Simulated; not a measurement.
# S on Ir(111): change of the work function

How does S on the fcc site change the work function of Ir(111) as the layer fills?

Program: an electronic-structure code. Level of theory: plane-wave DFT, PBE, built-in PAW. Results are calculated unless marked as measured.

This is a report of a sequence of runs, with most program output left out.

## (1) The starting structure

The cell holds 4 atoms: 4 Ir. Cell: a = 2.715 Å, b = 2.715 Å, c = 24.651 Å, α = 90.0°, β = 90.0°, γ = 60.0°. Vacuum lies along c.

As a file:

```cif
data_structure
_symmetry_space_group_name_H-M 'P 1'
_symmetry_Int_Tables_number 1
_cell_length_a 2.7153
_cell_length_b 2.7153
_cell_length_c 24.6511
_cell_angle_alpha 90.000
_cell_angle_beta 90.000
_cell_angle_gamma 60.000
_cell_volume 157.40
loop_
_atom_site_label
_atom_site_type_symbol
_atom_site_fract_x
_atom_site_fract_y
_atom_site_fract_z
_atom_site_occupancy
Ir1 Ir 0.00000 0.00000 0.36510 1
Ir2 Ir 0.33333 0.33333 0.45503 1
Ir3 Ir 0.66667 0.66667 0.54497 1
Ir4 Ir 0.00000 0.00000 0.63490 1
```

## (2) The clean slab

The bare slab comes first, as the zero from which every change is counted. The two lowest layers are held at bulk places and the upper ones relax. The dipole correction removes the false field that a one-sided slab makes across the periodic vacuum, so each face gets a flat vacuum level of its own.

input.yaml reads:

```yaml
crystal:
  lattice:
    - [2.7152900398, 0.0, 0.0]
    - [1.3576450199, 2.3515101531, 0.0]
    - [0.0, 0.0, 24.6510751011]
  atoms:
    - { symbol: Ir, position: [0.0, 0.0, 0.3650956383] }
    - { symbol: Ir, position: [0.3333333333, 0.3333333333, 0.4550318794] }
    - { symbol: Ir, position: [0.6666666667, 0.6666666667, 0.5449681206] }
    - { symbol: Ir, position: [0.0, 0.0, 0.6349043617] }
kpoints:
  mp_grid: { grid: [12, 12, 1] }
hamiltonian:
  xc: pbe
scf:
  occupations: { method: fermi_dirac, width: 0.1 }
  convergence: { dr2_threshold: 1.0e-08 }
efield:
  axis: 3
  dipole_correction: true
  ramp_position: 0.97
  ramp_width: 0.06
relax:
  f_tol: 0.02
  max_steps: 60
  constraints: [{ sites: [0, 1] }]
output:
  write_potential: true
  write_density: true
  volumetric_format: npy
```

Run with:

```
$ dft run input.yaml --threads 4 --pin off --max-ram 6144MiB --backend cpu --events-out ev --progress --plain --runs-dir out
```

Elapsed: 10 s, on 4 threads of Arm Neoverse V1, shared host; peak memory 0.47 GiB.

Relaxation path:

```csv
step,energy less that of the first step (eV),largest force component (eV/Å)
1,0.0000,0.1352
2,0.0012,0.2063
3,-0.0009,0.0028
```

Relaxation step 2 was tried and not accepted.

The run keeps the 6 symmetry operations that it works with, so distortions that break them were not tested.

The atoms that moved most (Å):

```csv
atom,dx,dy,dz,length
Ir4,0.000,0.000,-0.016,0.016
```

The relaxed structure:

```cif
data_structure
_symmetry_space_group_name_H-M 'P 1'
_symmetry_Int_Tables_number 1
_cell_length_a 2.7153
_cell_length_b 2.7153
_cell_length_c 24.6511
_cell_angle_alpha 90.000
_cell_angle_beta 90.000
_cell_angle_gamma 60.000
_cell_volume 157.40
loop_
_atom_site_label
_atom_site_type_symbol
_atom_site_fract_x
_atom_site_fract_y
_atom_site_fract_z
_atom_site_occupancy
Ir1 Ir 0.00000 0.00000 0.36510 1
Ir2 Ir 0.33333 0.33333 0.45503 1
Ir3 Ir 0.66667 0.66667 0.54486 1
Ir4 Ir 0.00000 0.00000 0.63426 1
```

Numbers from this step:

```yaml
energy_at_zero_smearing: -47739.4651 eV
work_function_upper_face: 5.486 eV
dipole_along_the_normal: 2.68e-4 e·Å
```

Running mean over 2.217 Å of the planar mean; the ramp of the sawtooth is left out. Table of electron's electrostatic potential energy less the Fermi level by z:

z (Å), electron's electrostatic potential energy less the Fermi level (eV) and a bar from the least value:
```
        4        5.5 ##############################
        5        5.5 ##############################
        6        5.4 ##############################
        7        4.3 ############################
        8       -5.5 #############
        9      -12.7 #
       10      -13.3 
       11      -13.5 
       12      -13.6 
       13      -13.6 
       14      -13.6 
       15      -13.3 
       16      -11.7 ###
       17       -0.8 ####################
       18        5.0 #############################
       19        5.5 ##############################
       20        5.5 ##############################
       21        5.5 ##############################
```

The relaxation took 3 steps and lowered the energy by 9.4e-4 eV; the largest force on the free atoms ends at 0.0028 eV/Å.

The work function of the upper face is 5.49 eV.

## (3) The covered slab, k-mesh 6×6×1, coverage 0.25 ML

System of this step: Ir16S (S/Ir(111)). The cell holds 17 atoms: 16 Ir and 1 S. Cell: a = 5.431 Å, b = 5.431 Å, c = 26.626 Å, α = 90.0°, β = 90.0°, γ = 60.0°. Vacuum lies along c.

The clean slab as it ended is repeated in the plane and the adsorbate is set on one face; the cell's size fixes the coverage, and the k-mesh shrinks with it to keep the sampling density about even. Adsorbate and upper layers relax, since the dipole depends on the height.

input.yaml reads:

```yaml
crystal:
  lattice:
    - [5.4305800796, 0.0, 0.0]
    - [2.7152900398, 4.7030203062, 0.0]
    - [0.0, 0.0, 26.6258964642]
  atoms:
    - { symbol: Ir, position: [0.0, 0.0, 0.338016788] }
    - { symbol: Ir, position: [0.1666666667, 0.1666666667, 0.4212825303] }
    - { symbol: Ir, position: [0.3333333333, 0.3333333333, 0.5044513407] }
    - { symbol: Ir, position: [0.0, 0.0, 0.5872208998] }
    - { symbol: Ir, position: [0.0, 0.5, 0.338016788] }
    - { symbol: Ir, position: [0.1666666667, 0.6666666667, 0.4212825303] }
    - { symbol: Ir, position: [0.3333333333, 0.8333333333, 0.5044513407] }
    - { symbol: Ir, position: [0.0, 0.5, 0.5872208998] }
    - { symbol: Ir, position: [0.5, 0.0, 0.338016788] }
    - { symbol: Ir, position: [0.6666666667, 0.1666666667, 0.4212825303] }
    - { symbol: Ir, position: [0.8333333333, 0.3333333333, 0.5044513407] }
    - { symbol: Ir, position: [0.5, 0.0, 0.5872208998] }
    - { symbol: Ir, position: [0.5, 0.5, 0.338016788] }
    - { symbol: Ir, position: [0.6666666667, 0.6666666667, 0.4212825303] }
    - { symbol: Ir, position: [0.8333333333, 0.8333333333, 0.5044513407] }
    - { symbol: Ir, position: [0.5, 0.5, 0.5872208998] }
    - { symbol: S, position: [0.1666666667, 0.1666666667, 0.661983212] }
kpoints:
  mp_grid: { grid: [6, 6, 1] }
hamiltonian:
  xc: pbe
scf:
  occupations: { method: fermi_dirac, width: 0.1 }
  convergence: { dr2_threshold: 1.0e-08 }
efield:
  axis: 3
  dipole_correction: true
  ramp_position: 0.97
  ramp_width: 0.06
relax:
  f_tol: 0.02
  max_steps: 60
  constraints: [{ sites: [0, 1, 4, 5, 8, 9, 12, 13] }]
output:
  dos: { projected: true, e_range: [-8, 4] }
  write_potential: true
  write_density: true
  volumetric_format: npy
  elf: true
```

Run time: 2.1 min. Hardware: 4 threads; peak memory 2.7 GiB; 8.1 min of CPU time.

Step by step:

```csv
step,energy less that of the first step (eV),largest force component (eV/Å)
1,0.0000,2.8877
2,-0.4760,0.6993
3,-0.5184,0.1400
4,-0.5204,0.0237
5,-0.5206,0.0163
```

The run keeps the 6 symmetry operations that it works with, so distortions that break them were not tested.

The atoms that moved most (Å):

```csv
atom,dx,dy,dz,length
S17,0.000,0.000,-0.263,0.263
Ir4,-0.028,-0.016,0.057,0.065
Ir8,0.000,0.033,0.057,0.065
Ir12,0.028,-0.016,0.057,0.065
Ir11,0.001,0.000,0.008,0.008
Ir7,0.000,0.001,0.008,0.008
Ir3,-0.001,0.000,0.008,0.008
Ir16,0.000,0.000,-0.005,0.005
```

Final coordinates:

```xyz
17
Lattice="5.4306 0.0000 0.0000 2.7153 4.7030 0.0000 0.0000 0.0000 26.6259" Properties=species:S:1:pos:R:3
Ir    0.0000    0.0000    9.0000
Ir    1.3576    0.7838   11.2170
Ir    2.7146    1.5673   13.4392
Ir   -0.0282   -0.0163   15.6920
Ir    1.3576    2.3515    9.0000
Ir    2.7153    3.1353   11.2170
Ir    4.0729    3.9200   13.4392
Ir    1.3576    2.3841   15.6920
Ir    2.7153    0.0000    9.0000
Ir    4.0729    0.7838   11.2170
Ir    5.4313    1.5673   13.4392
Ir    2.7435   -0.0163   15.6920
Ir    4.0729    2.3515    9.0000
Ir    5.4306    3.1353   11.2170
Ir    6.7882    3.9192   13.4328
Ir    4.0729    2.3515   15.6302
S     1.3576    0.7838   17.3629
```

Numbers from this step:

```yaml
energy_at_zero_smearing: -191861.9451 eV
work_function_upper_face: 5.043 eV
work_function_lower_face: 5.502 eV
dipole_along_the_normal: 0.06471 e·Å
step_between_the_vacuum_levels: -0.4584 eV
```

Running mean over 2.217 Å of the planar mean; the ramp of the sawtooth is left out. Electron's electrostatic potential energy less the Fermi level against z:

```csv
z (Å),electron's electrostatic potential energy less the Fermi level (eV)
4,5.50
5,5.50
6,5.42
7,4.27
8,-5.50
9,-12.7
10,-13.3
11,-13.5
12,-13.5
13,-13.5
14,-13.3
15,-13.1
16,-12.8
17,-3.89
18,2.47
19,4.57
20,5.02
21,5.04
22,5.04
23,5.04
```

The density of states has structure finer than the step of the table below, so its rows give means over 0.5 eV, whole bins alone (the curve runs from -8 to 1.98 eV). Peaks (eV: height): -3.91: 38.5, -3.43: 42.2, -3.04: 38.2, -2.95: 46.5, -2.11: 49.8, -1.98: 43.2, -1.23: 51.1.

The density of states by energy, zero at the Fermi level; means over each step:

```csv
energy (eV),density of states (states/eV a cell)
-7.5,9.24
-7.0,13.8
-6.5,19.2
-6.0,16.8
-5.5,16.1
-5.0,18.6
-4.5,16.4
-4.0,21.9
-3.5,26.7
-3.0,26.8
-2.5,15.2
-2.0,22.3
-1.5,17.4
-1.0,20.6
-0.5,18.6
0.0,18.2
0.5,20.7
1.0,18.7
1.5,9.86
```

Projected DOS per atom over height of the atomic layer and energy from the Fermi level. Layers: Ir4 Ir4 Ir4 Ir4 S from below.

Ten even steps from '0' (0.16 states/eV) to '9' (2.23 states/eV), each cell a mean:
```
10000
22342
46541
55530
53340
54350
63350
53450
64451
53351
73341
96671
66661
35552
34533
34445
33344
34422
36532
15531
03310
01100
```
Columns: height of the atomic layer (Å) from 9 to 17.4 (not evenly spaced); rows upwards: energy from the Fermi level (eV) from -7.96 to 1.95.

ELF in the ca plane at fractional y = 0.167, with atoms of Ir and S within 0.2 Å of it. It is the smooth field of the valence electrons, not physical close to the nuclei.

Ten even steps from '0' (0.00) to '9' (0.93), each cell a mean:
```
34432223333234432333433466654200000000000000
34432223333334433334443222211000000000000000
33323335543333332223333210000000000000000000
33333366663333322223333210000000000000000000
33333365464233321123333210000000000000000000
33333357663333322223333210000000000000000000
33333334433333332233333211000000000000000000
34432223333234433334443233221000000000000000
34432223333234432333433467764210000000000000
33323335543333332222224788987420000000000000
33333366663333322122236745998631000000000000
33333365564233321122236502999731000000000000
33333357663333322222236756998631000000000000
33333334433323332223334788987420000000000000
```
Columns run along c (16.0 Å, from fractional 0.32 to 0.92 of the cell), rows up along a (5.4 Å). Atoms in or near the plane, at fractional coordinates: Ir at (0.42, 0.17), Ir at (0.42, 0.67), S at (0.65, 0.17).

Valence density in the ca plane at fractional y = 0.167, with atoms of Ir and S within 0.2 Å of it. It is the smooth field of the valence electrons, not physical close to the nuclei.

Ten steps, logarithmic in the rise over the least value, from '0' (0.0 e/Å³) to '9' (8.8 e/Å³), each cell a mean:
```
56653334433356654346654332210000000000000000
56653334433346654346654211000000000000000000
44443357764345543334543210000000000000000000
33333479985333332233332100000000000000000000
23333589996333322223332100000000000000000000
33333479985333332233432100000000000000000000
45543356654345543345543210000000000000000000
56653334433356654346654221000000000000000000
56653334433346654345654333210000000000000000
44443357764345543334444455421000000000000000
33333479985333332223334555542000000000000000
23333589996333322223334534542000000000000000
33333479985333332223344555531000000000000000
45543356654345543334544454321000000000000000
```
Columns run along c (16.0 Å, from fractional 0.32 to 0.92 of the cell), rows up along a (5.4 Å). Atoms in or near the plane, at fractional coordinates: Ir at (0.42, 0.17), Ir at (0.42, 0.67), S at (0.65, 0.17).

Electrostatic potential energy in the ca plane at fractional y = 0.167, with atoms of Ir and S within 0.2 Å of it. With pseudopotentials it is smooth inside the atoms' cores, unlike the true potential.

Ten even steps from '0' (-43 eV) to '9' (11 eV), each cell a mean:
```
63358888888863357874357899999999999999999999
63368887788863357874358999999999999999999999
86678852247886678887678999999999999999999999
98888610005888889998889999999999999999999999
99998500004898899999999999999999999999999999
88888610015888889998889999999999999999999999
76678863358876678886578999999999999999999999
63358888888863357874357999999999999999999999
63368887788863357874357888999999999999999999
86678852247886678987677645799999999999999999
98888610005888889998887212389999999999999999
99998500004898899999886233279999999999999999
88888610015888889998887312489999999999999999
76678863358876678886677756799999999999999999
```
Columns run along c (16.0 Å, from fractional 0.32 to 0.92 of the cell; values clipped at the 3rd and 97th percentile), rows up along a (5.4 Å). Atoms in or near the plane, at fractional coordinates: Ir at (0.42, 0.17), Ir at (0.42, 0.67), S at (0.65, 0.17).

The relaxation took 5 steps and lowered the energy by 0.52 eV; the largest force on the free atoms ends at 0.016 eV/Å.

By hand: a sheet of dipoles makes a step −p/(ε₀A) in the electron's potential. With e/ε₀ = 180.95 V·Å, p = 0.06471 e·Å and A = 25.54 Å², that is −180.95 × (0.06471) / 25.54 = -0.458 eV, and the two vacuum levels of the run differ by -0.458 eV.

The covered face has 5.04 eV, -0.44 eV against the clean one; the bare back face has moved by +0.01 eV, a measure of how thin the slab is.

## (4) The covered slab, k-mesh 12×12×1, coverage 1 ML

System of this step: Ir4S (S/Ir(111)). The cell holds 5 atoms: 4 Ir and 1 S. Its edges and angles: a = 2.715 Å, b = 2.715 Å, c = 26.626 Å, α = 90.0°, β = 90.0°, γ = 60.0°. Vacuum lies along c.

Another coverage, to see how the dipoles act on each other as their distance changes.

input.yaml, the sections that differ from step 3:

```yaml
crystal:
  lattice:
    - [2.7152900398, 0.0, 0.0]
    - [1.3576450199, 2.3515101531, 0.0]
    - [0.0, 0.0, 26.6258964642]
  atoms:
    - { symbol: Ir, position: [0.0, 0.0, 0.338016788] }
    - { symbol: Ir, position: [0.3333333333, 0.3333333333, 0.4212825303] }
    - { symbol: Ir, position: [0.6666666667, 0.6666666667, 0.5044513407] }
    - { symbol: Ir, position: [0.0, 0.0, 0.5872208998] }
    - { symbol: S, position: [0.3333333333, 0.3333333333, 0.661983212] }
kpoints:
  mp_grid: { grid: [12, 12, 1] }
relax:
  f_tol: 0.02
  max_steps: 60
  constraints: [{ sites: [0, 1] }]
output:
  write_potential: true
  write_density: true
  volumetric_format: npy
# hamiltonian, scf, efield: as in step 3
```

It took 16 s on 4 threads; peak memory 0.51 GiB; 62 s of CPU time.

Relaxation path:

```csv
step,energy less that of the first step (eV),largest force component (eV/Å)
1,0.0000,1.2868
2,-0.0423,0.5250
3,-0.0574,0.5766
4,-0.0752,0.0124
```

Forces are held to the 6 operations that the run works with; a distortion that breaks them can't arise in this run.

The atoms that moved most (Å):

```csv
atom,dx,dy,dz,length
Ir4,0.000,0.000,0.101,0.101
S5,0.000,0.000,-0.027,0.027
```

Final coordinates:

```xyz
5
Lattice="2.7153 0.0000 0.0000 1.3576 2.3515 0.0000 0.0000 0.0000 26.6259" Properties=species:S:1:pos:R:3
Ir    0.0000    0.0000    9.0000
Ir    1.3576    0.7838   11.2170
Ir    2.7153    1.5677   13.4347
Ir    0.0000    0.0000   15.7363
S     1.3576    0.7838   17.5993
```

Numbers from this step:

* energy at zero smearing: -48641.4707 eV
* work function, upper face: 4.256 eV
* work function, lower face: 5.471 eV
* dipole along the normal: 0.04286 e·Å
* step between the vacuum levels: -1.215 eV

Running mean over 2.217 Å of the planar mean; the ramp of the sawtooth is left out. Electron's electrostatic potential energy less the Fermi level against z:

z (Å), electron's electrostatic potential energy less the Fermi level (eV) and a bar from the least value:
```
      3.5        5.5 ##############################
      4.0        5.5 ##############################
      4.5        5.5 ##############################
      5.0        5.5 ##############################
      5.5        5.5 ##############################
      6.0        5.4 ##############################
      6.5        5.2 ##############################
      7.0        4.2 ############################
      7.5        0.8 #######################
      8.0       -5.5 ##############
      8.5      -10.8 ######
      9.0      -12.7 ###
      9.5      -13.1 ##
     10.0      -13.3 ##
     10.5      -13.4 ##
     11.0      -13.5 ##
     11.5      -13.6 ##
     12.0      -13.5 ##
     12.5      -13.5 ##
     13.0      -13.5 ##
     13.5      -13.4 ##
     14.0      -12.9 ###
     14.5      -12.6 ###
     15.0      -13.0 ###
     15.5      -13.8 #
     16.0      -14.8 
     16.5      -14.8 
     17.0      -12.0 ####
     17.5       -8.3 ##########
     18.0       -6.1 #############
     18.5       -2.9 ##################
     19.0        0.9 #######################
     19.5        3.5 ###########################
     20.0        4.1 ############################
     20.5        4.2 ############################
     21.0        4.2 ############################
     21.5        4.3 ############################
     22.0        4.3 ############################
     22.5        4.3 ############################
     23.0        4.3 ############################
     23.5        4.3 ############################
```

The relaxation took 4 steps and lowered the energy by 0.075 eV; the largest force on the free atoms ends at 0.012 eV/Å.

The covered face has 4.26 eV, -1.23 eV against the clean one; the bare back face has moved by -0.02 eV, a measure of how thin the slab is.

## (5) Work function against coverage

This step: plane-wave DFT, PBE, built-in PAW; work function against coverage.

The runs are now put side by side.

This step gave:

```
work function of the clean face     : 5.486 eV
largest change of the work function : -1.231 eV
```

The work function of the covered face by coverage:

```csv
coverage (adsorbates/nm²),work function of the covered face (eV)
0.00,5.49
3.92,5.04
15.66,4.26
```

The dipole per adsorbate comes from the change of the cell's dipole. Coverage, by row:

```csv
coverage (1/nm²),coverage (ML),work function (eV),change (eV),"dipole per adsorbate, positive end outwards (debye)",mean height of the added atoms over the highest substrate atom (Å)
3.915,0.25,5.043,-0.4432,0.306,1.671
15.66,1,4.256,-1.231,0.205,1.863
```

## (6) Outcome

```
work function of the clean face                        : 5.49 eV
work function at 0.25 ML                               : 5.04 eV
work function at 1 ML                                  : 4.26 eV
dipole per adsorbate at 0.25 ML, positive end outwards : 0.31 D
```

S lowers the work function of Ir(111) at the lowest coverage, by 0.44 eV: the adsorbate layer has its positive end outwards. An electronegative adsorbate that lowers the work function shows that charge transfer alone doesn't fix the sign: the pushed-back electron tail of the metal and the adsorbate's own polarisation count too. At the highest coverage the adsorbates are pressed to about 2.7 Å, closer than unbonded atoms of this kind usually come, so a real layer may not reach it. The slab has 4 layers, at the tabulated experimental lattice constant, one starting site was run, and quantum-size effects of a slab this thin can reach one or two tenths of an eV.

[Logs are printed without paths, hosts, clocks, repeated set-up lines and the standing remarks that a program may print on its own settings, such as how far it seeks lower states.]

[Hosts, paths, dates, database ids (printed as entryN), source tags and the programs' standing remarks are cut or masked in the printed files.]

[Maps of the electrostatic potential energy from the program leave out the sawtooth potential of an applied field or a dipole correction, so their vacuum need not be flat; planar profiles and work functions include it.]

[The density of states shown here was stored with 400 of the rows of the run's finer table, so its peaks can read low, often by over a quarter, or be missed, and its means over a window can be off by a tenth or more.]
